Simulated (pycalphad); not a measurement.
# Effect of Cu content in Al-Cu

Source of the numbers: pycalphad with the COST 507 light-alloy database (1999); pressure 1 atm. The database dates from 1999; later assessments differ in places, in temperatures and in the compounds included. Amounts are mole fractions of atoms.

| alloy | liquidus (°C) | first solid | solidus (°C) | phases at 227 °C |
|---|---|---|---|---|
| Al-5.48Cu (at.%) | 628 | fcc | 548 | fcc 0.84, ALCU_THETA 0.16 |
| Al-10.95Cu (at.%) | 594 | fcc | 548 | fcc 0.67, ALCU_THETA 0.33 |
| Al-21.9Cu (at.%) | 570 | ALCU_THETA | 548 | ALCU_THETA 0.66, fcc 0.34 |
| Al-43.8Cu (at.%) | 760 | ALCU_EPSILON | 596 | ALCU_ETA 0.63, ALCU_THETA 0.37 |
| Al-87.6Cu (at.%) | 1066 | fcc | 1061 | fcc 1.00 |

Database names, with the compositions (at.%) that they take in these runs: ALCU_THETA: Al 67 Cu 32; ALCU_EPSILON: Cu 54 Al 45; ALCU_ETA: Cu 50 Al 49.
